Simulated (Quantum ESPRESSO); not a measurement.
## Quantum ESPRESSO run on KMgF3 (Pm-3m, 5 atoms in the cell): self-consistent single point

Computed with PBE, SSSP 1.1.2 efficiency (PBE) pseudopotentials (plane waves; Quantum ESPRESSO).

This input was run:

```fortran
&CONTROL
   calculation = 'scf',
   prefix = 'run',
   outdir = './tmp/',
   pseudo_dir = './',
   verbosity = 'high',
   tprnfor = .true.,
   tstress = .true.,
/
&SYSTEM
   ibrav = 0,
   celldm(1) = 7.54000724,
   nat = 5,
   ntyp = 3,
   ecutwfc = 50,
   ecutrho = 400,
   occupations = 'smearing',
   smearing = 'fermi-dirac',
   degauss = 0.0036749,
/
&ELECTRONS
   conv_thr = 1e-8,
   mixing_beta = 0.7,
/
ATOMIC_SPECIES
K     39.0983  K.pbe-spn-kjpaw_psl.1.0.0.UPF
Mg    24.3050  Mg.pbe-n-kjpaw_psl.0.3.0.UPF
F     18.9984  f_pbe_v1.4.uspp.F.UPF
ATOMIC_POSITIONS {bohr}
K     0.00000000    0.00000000    0.00000000
Mg    3.77000362    3.77000362    3.77000362
F     3.77000362    0.00000000    3.77000362
F     0.00000000    3.77000362    3.77000362
F     3.77000362    3.77000362    0.00000000
K_POINTS {automatic}
4 4 4  0 0 0
CELL_PARAMETERS {alat}
   1.00000000     0.00000000     0.00000000
   0.00000000     1.00000000     0.00000000
   0.00000000     0.00000000     1.00000000
```

Log, with long lists cut:

```
     file K.pbe-spn-kjpaw_psl.1.0.0.UPF: wavefunction(s)  3S renormalized
     file Mg.pbe-n-kjpaw_psl.0.3.0.UPF: wavefunction(s)  3S renormalized
     Message from routine setup:
     using ibrav=0 with symmetry is DISCOURAGED, use correct ibrav instead
     G-vector sticks info
     --------------------
     sticks:   dense  smooth     PW     G-vecs:    dense   smooth      PW
     Sum        1793     889    277                57777    20377    3407

     bravais-lattice index     =            0
     lattice parameter (alat)  =       7.5400  a.u.
     unit-cell volume          =     428.6623 (a.u.)^3
     number of atoms/cell      =            5
     number of atomic types    =            3
     number of electrons       =        32.00
     number of Kohn-Sham states=           20
     kinetic-energy cutoff     =      50.0000  Ry
     charge density cutoff     =     400.0000  Ry
     scf convergence threshold =      1.0E-08
     mixing beta               =       0.7000
     number of iterations used =            8  plain     mixing
     Exchange-correlation=  SLA  PW   PBX  PBC
                           (   1   4   3   4   0   0   0)

     crystal axes: (cart. coord. in units of alat)
               a(1) = (   1.000000   0.000000   0.000000 )
               a(2) = (   0.000000   1.000000   0.000000 )
               a(3) = (   0.000000   0.000000   1.000000 )

     reciprocal axes: (cart. coord. in units 2 pi/alat)
               b(1) = (  1.000000  0.000000  0.000000 )
               b(2) = (  0.000000  1.000000  0.000000 )
               b(3) = (  0.000000  0.000000  1.000000 )

     ./K.pbe-spn-kjpaw_psl.1.0.0.UPF
     Pseudo is Projector augmented-wave + core cor, Zval =  9.0
     Shape of augmentation charge: PSQ
     Using radial grid of 1165 points,  6 beta functions with:
     Q(r) pseudized with 0 coefficients

     ./Mg.pbe-n-kjpaw_psl.0.3.0.UPF
   [... lines left out ...]
         4        F      tau(   4) = (   0.0000000   0.5000000   0.5000000  )
         5        F      tau(   5) = (   0.5000000   0.5000000   0.0000000  )

   Crystallographic axes

     site n.     atom                  positions (cryst. coord.)
         1        K      tau(   1) = (  0.0000000  0.0000000  0.0000000  )
         2        Mg     tau(   2) = (  0.5000000  0.5000000  0.5000000  )
         3        F      tau(   3) = (  0.5000000  0.0000000  0.5000000  )
         4        F      tau(   4) = (  0.0000000  0.5000000  0.5000000  )
         5        F      tau(   5) = (  0.5000000  0.5000000  0.0000000  )

     number of k points=    10  Fermi-Dirac smearing, width (Ry)=  0.0037
                       cart. coord. in units 2pi/alat
        k(    1) = (   0.0000000   0.0000000   0.0000000), wk =   0.0312500
        k(    2) = (   0.0000000   0.0000000   0.2500000), wk =   0.1875000
        k(    3) = (   0.0000000   0.0000000  -0.5000000), wk =   0.0937500
   [... 7 lines left out ...]

     Dense  grid:    57777 G-vectors     FFT dimensions: (  50,  50,  50)

     Smooth grid:    20377 G-vectors     FFT dimensions: (  36,  36,  36)

     Initial potential from superposition of free atoms

     starting charge      31.9802, renormalised to      32.0000
     Self-consistent Calculation

     iteration #  1     ecut=    50.00 Ry     beta= 0.70
     Davidson diagonalization with overlap

---- Real-time Memory Report at c_bands before calling an iterative solver
           231 MiB given to the printing process from OS
            73 MiB allocation reported by mallinfo(arena+hblkhd)
------------------
     ethr =  1.00E-02,  avg # of iterations =  4.7

     total energy              =    -292.97439621 Ry
     estimated scf accuracy    <       0.52919990 Ry

     iteration #  2     ecut=    50.00 Ry     beta= 0.70
     Davidson diagonalization with overlap

---- Real-time Memory Report at c_bands before calling an iterative solver
           277 MiB given to the printing process from OS
            97 MiB allocation reported by mallinfo(arena+hblkhd)
------------------
     ethr =  1.65E-03,  avg # of iterations =  3.9

     total energy              =    -293.12173587 Ry
     estimated scf accuracy    <       0.45154927 Ry

     iteration #  3     ecut=    50.00 Ry     beta= 0.70
   [... lines left out ...]
------------------
     ethr =  1.41E-03,  avg # of iterations =  2.8

     total energy              =    -293.20948457 Ry
     estimated scf accuracy    <       0.00210904 Ry

   [... 4 blocks of this kind left out ...]

     iteration #  8     ecut=    50.00 Ry     beta= 0.70
     Davidson diagonalization with overlap

---- Real-time Memory Report at c_bands before calling an iterative solver
           282 MiB given to the printing process from OS
           100 MiB allocation reported by mallinfo(arena+hblkhd)
------------------
     ethr =  1.53E-09,  avg # of iterations =  4.4

     total energy              =    -293.21078372 Ry
     estimated scf accuracy    <       0.00000002 Ry

     iteration #  9     ecut=    50.00 Ry     beta= 0.70
     Davidson diagonalization with overlap

---- Real-time Memory Report at c_bands before calling an iterative solver
           282 MiB given to the printing process from OS
           101 MiB allocation reported by mallinfo(arena+hblkhd)
------------------
     ethr =  4.81E-11,  avg # of iterations =  2.4
     End of self-consistent calculation

          k = 0.0000 0.0000 0.0000 (  2553 PWs)   bands (ev):

   -23.5432 -18.0106 -17.3493 -17.3493  -7.0354  -7.0354  -7.0354  -0.3015
    -0.3015  -0.3015   1.4862   1.4862   1.4862   1.7870   1.7870   1.7870
     9.3951  12.1898  12.1898  14.3116

     occupation numbers
     1.0000   1.0000   1.0000   1.0000   1.0000   1.0000   1.0000   1.0000
     1.0000   1.0000   1.0000   1.0000   1.0000   1.0000   1.0000   1.0000
     0.0000   0.0000   0.0000   0.0000

          k = 0.0000 0.0000 0.2500 (  2545 PWs)   bands (ev):

   -23.5293 -17.9450 -17.4279 -17.3451  -7.0285  -7.0082  -7.0082  -0.2405
    -0.2365  -0.2365   1.2714   1.3618   1.3726   1.3726   1.6824   1.6824
    10.4088  12.6815  12.7427  14.5867

     occupation numbers
     1.0000   1.0000   1.0000   1.0000   1.0000   1.0000   1.0000   1.0000
     1.0000   1.0000   1.0000   1.0000   1.0000   1.0000   1.0000   1.0000
     0.0000   0.0000   0.0000   0.0000

   [... 8 blocks of this kind left out ...]

     the Fermi energy is     6.4315 ev

!    total energy              =    -293.21078373 Ry
     estimated scf accuracy    <          1.1E-10 Ry
     smearing contrib. (-TS)   =       0.00000000 Ry
     internal energy E=F+TS    =    -293.21078373 Ry

     The total energy is F=E-TS. E is the sum of the following terms:
     one-electron contribution =     -79.95732967 Ry
     hartree contribution      =      59.00220702 Ry
     xc contribution           =     -41.44095913 Ry
     ewald contribution        =    -144.11597474 Ry
     one-center paw contrib.   =     -86.69872720 Ry
      -> PAW hartree energy AE =      38.43781169 Ry
      -> PAW hartree energy PS =     -38.22481148 Ry
      -> PAW xc energy AE      =     -98.85153140 Ry
      -> PAW xc energy PS      =      11.93980399 Ry
      -> total E_H with PAW    =      59.21520723 Ry
      -> total E_XC with PAW   =    -128.35268654 Ry

     convergence has been achieved in   9 iterations

     Forces acting on atoms (cartesian axes, Ry/au):

     atom    1 type  1   force =     0.00000000    0.00000000    0.00000000
   [... zero for the other atoms too ...]

     Total force =     0.000000     Total SCF correction =     0.000000

          total   stress  (Ry/bohr**3)                   (kbar)     P=       32.27
   0.00021934   0.00000000   0.00000000           32.27        0.00        0.00
   0.00000000   0.00021934   0.00000000            0.00       32.27        0.00
   0.00000000   0.00000000   0.00021934            0.00        0.00       32.27

   JOB DONE.
```

The run converged in 9 iterations.

The starting cell has typed, rounded lattice constants, without a prior relaxation at this level. With a pressure of about 3 GPa the cell is away from its equilibrium volume at this level.
